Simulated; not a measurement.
An unreduced description of a crystal follows.

```
SiNi
1.0
    2.88599    -3.14973    -4.29344
   -0.34229     0.30802    -3.70823
    8.18691    -4.83562     2.60804
Ni Si
2 2
Cartesian
  7.56458  -5.20452  -4.02568
  6.33844  -4.55207  -1.97560
  4.30410  -3.37793  -1.69029
  1.75422  -1.85101  -3.21083
```

Problem. Reduce this cell to its standard setting and name the space group.

Solution. Orthorhombic, point group mmm, Pearson symbol oS8; the primitive cell holds 4 atoms. Sites, in one of the equivalent choices of origin:

Space group Cmcm (No. 63); a = 2.7629 Å, b = 9.1240 Å, c = 3.7367 Å, α = 90.00°, β = 90.00°, γ = 90.00°

```csv
atom,site,symmetry,x,y,z
Si,4c,m2m,0.0000,0.6516,0.2500
Ni,4c,m2m,0.0000,0.0891,0.7500
```

The structure was relaxed: PBE, not spin-polarised, no dispersion term. These elements were put into this structure type; it need not be a real phase. By spglib and pymatgen, symprec 0.01 Å.
